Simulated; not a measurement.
DFT, PBE, plane waves, the program's default PAW files: unreconstructed Ge(100) slab of 8 layers, 1x1, N adatom, atoms displaced (Ge8N), unrelaxed, 9 atoms. Basis and mesh were picked for this test and aren't claimed converged.

```yaml
cell: 4.00, 4.00, 21.50 Å; 90, 90, 90°
distance_to_the_nearest_atom: 2.03 to 2.45 Å
task: single point
k mesh: 6×6×1
hamiltonian.xc: pbe
kind_of_files: paw
scf.occupations.method: fermi_dirac
scf.occupations.width: 0.1 eV
output.forces: true
binding of workers (--pin): off
k-point pools (--kpoint-pools): 1
memory maximum (--max-ram): 8GiB
accuracy: medium (default)
basis.precision: auto (default)
basis.xc_grid: 2 (default)
scf.eigensolver.kind: auto (default)
scf.convergence.dr2_threshold: 1e-07 (default)
scf.lower_state_search: light (default)
k-points after symmetry: 20
bands_at_the_start: 68
electrons: 117
plane waves at Γ: 6719
cutoff (eV): 420
FFT grid: 27×27×144
symmetry_operations: 1
```

Settings of this run: scf.mixing.algorithm = broyden, scf.mixing.preconditioner = kerker, scf.algorithm = auto; 4 threads.

```
iteration  dr2 (eV)    Hψ
---------  --------  ----
1            3.45e1  5018
2            3.48e1  2236
3            2.49e1  2177
4           1.45e-1  1631
5           6.47e-1  1533
6           6.11e-2  1348
7           1.81e-1  1373
8           8.20e-2  1351
9           5.86e-3  1418
10          4.80e-3  1483
11          3.82e-3  1455
12          4.70e-3  1411
13          1.93e-3  1431
14          1.78e-3  1424
15          5.26e-4  1356
16          6.54e-4  1350
17          5.02e-4  1369
18          5.42e-4  1350
19          5.11e-4  1350
20          3.83e-4  1450
21          4.50e-5  1350
22          1.03e-5  1400
23          7.68e-6  1590
24          5.47e-6  1350
25          2.94e-6  1544
26          1.13e-6  1568
27          1.47e-7  1608
28          1.29e-7  3803
29          8.03e-8  3355
```

It converged after 29 SCF iterations (all cycles of the run, searches included).

Question: The cycle is slow. Which setting should be changed?

Answer: Several could match; the one computed here: scf.mixing.preconditioner = auto (default) (12 SCF iterations (all cycles of the run, searches included)) or scf.mixing.preconditioner = none (15 SCF iterations (all cycles of the run, searches included)), all else kept. The other changes of this size gave: scf.mixing.q_tf = 0.5 1/Å (16); scf.mixing.q_tf = 1.5 1/Å (21); scf.mixing.algorithm = auto (default) (31). With more settings changed, the fewest of all runs of this system: scf.mixing.algorithm = auto (default), scf.mixing.preconditioner = auto (default), scf.algorithm = direct_min (7). The first change moves the result by: energy under 0.001 meV/atom, forces (largest component) 0.092 meV/Å. Counts are of single runs.

Keys are those of the program.
